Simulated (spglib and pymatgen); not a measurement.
```cif
data_K4Li4O8Zn4
_chemical_formula_sum 'K4 Li4 Zn4 O8'
_space_group_name_H-M_alt 'C2/m'
_space_group_IT_number 12
_space_group_name_Hall '-C 2y'
_cell_length_a 10.96476
_cell_length_b 3.38707
_cell_length_c 8.33499
_cell_angle_alpha 90.000
_cell_angle_beta 120.072
_cell_angle_gamma 90.000
loop_
_atom_site_label
_atom_site_type_symbol
_atom_site_symmetry_multiplicity
_atom_site_Wyckoff_symbol
_atom_site_fract_x
_atom_site_fract_y
_atom_site_fract_z
_atom_site_occupancy
K1 K 4 i 0.16348 0.00000 0.62993 1
Li1 Li 4 i 0.34112 0.00000 0.05499 1
Zn1 Zn 4 i 0.04412 0.00000 0.18246 1
O1 O 4 i 0.03856 0.50000 0.30664 1
O2 O 4 i 0.16201 0.00000 0.06215 1
```

**Question.** What layers does a cut along (001) meet, and what is the surface unit cell?

**Answer.** Surface mesh 3.387 Å × 5.738 Å, angle 107.2°, area 18.57 Å². The stacking repeats (up to a lateral shift) every 7.213 Å. Layers (atoms within 0.1 Å grouped), per mesh:

```
layer  height (Å)  atoms  formal charge  gap to next (Å)
-----  ----------  -----  -------------  ---------------
1            0.00      K             +1             0.46
2            0.46      O             -2             0.90
3            1.35     Zn             +2             0.89
4            2.25   O Li             -1             0.84
5            3.09   Li O             -1             0.89
6            3.99     Zn             +2             0.90
7            4.88      O             -2             0.46
8            5.34      K             +1             1.87
```

With formal charges K +1, Li +1, Zn +2, O -2: the layers are charged, but a repeat unit that starts at layer 1 has no dipole, Tasker type II (non-polar for that cut).

The structure is the DFT-relaxed one (GGA, GGA+U or r2SCAN) of Materials Project entry mp-551092. By spglib and pymatgen, symprec 0.01 Å.
